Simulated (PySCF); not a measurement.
Gas-phase reaction: SiF4 + 3 SiH4 ⇌ 4 SiH2F + 4 H

Method: PySCF energies (xtb for GFN2) plus ideal-gas RRHO corrections (1 bar). † marks an energy on the PBE0/def2-TZVP geometry and frequencies; other levels use their own. MP2 freezes the core. Open shells (unrestricted): SiH2F (multiplicity 2), H (multiplicity 2); the rest are closed-shell singlets. GFN2 has no spin-polarisation term. SiH2F: computed as isolated molecules; such fragments, hydroxides, amides, oligomers or adducts are transient or little studied in the gas. MP2 isn't extrapolated to the basis-set limit; its ΔH°(298 K) is 1563.1 kJ in def2-SVP and 1606.3 kJ in def2-TZVPP. The harmonic model lacks anharmonicity and excited electronic states, which grow with temperature; levels with a mode under 35 cm⁻¹ are left out.

ΔH° and ΔS° at 298 K: GFN2-xTB 1775 kJ, 554 J/K; MP2/def2-SVP† 1563 kJ, 561 J/K; MP2/def2-TZVPP† 1606 kJ, 561 J/K; PBE/def2-SVP 1559 kJ, 559 J/K.

Q: With the heat capacities included, give log10 K (1 bar) at 500, 800, 1600, 1800, 2500 K from GFN2-xTB, MP2/def2-SVP†, MP2/def2-TZVPP†, PBE/def2-SVP.

A: 
| T (K) | GFN2-xTB | MP2/def2-SVP† | MP2/def2-TZVPP† | PBE/def2-SVP |
|---|---|---|---|---|
| 500 | -156.2 | -133.7 | -138.2 | -133.4 |
| 800 | -86.1 | -71.9 | -74.8 | -71.8 |
| 1600 | -27.5 | -20.2 | -21.6 | -20.2 |
| 1800 | -21.0 | -14.5 | -15.7 | -14.5 |
| 2500 | -6.4 | -1.6 | -2.5 | -1.7 |
